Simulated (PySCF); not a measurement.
Gas-phase reaction: Al(CH3)3 + HNC + 6 C3H8 ⇌ Al(CH3)2NH2 + 5 C4H10 (isobutane)

Computed with PySCF and rigid-rotor harmonic-oscillator thermochemistry at 1 bar. † marks an energy on the PBE0/def2-TZVP geometry and frequencies; other levels use their own. 6-31G* has spherical d functions here. All species are closed-shell singlets. Al(CH3)2NH2: computed as isolated molecules; such fragments, hydroxides, amides, oligomers or adducts are transient or little studied in the gas.

```csv
level,"ΔH°(298 K), kJ"
HF/6-31G*,-215
M06-2X/def2-TZVP†,-301
PBE/def2-SVP,-303
PBE0/def2-TZVP,?
ωB97X-V/def2-TZVP†,?
```

### Question
What belongs in the gaps?

### Answer

- PBE0/def2-TZVP, ΔH°(298 K), kJ: -303
- ωB97X-V/def2-TZVP†, ΔH°(298 K), kJ: -309
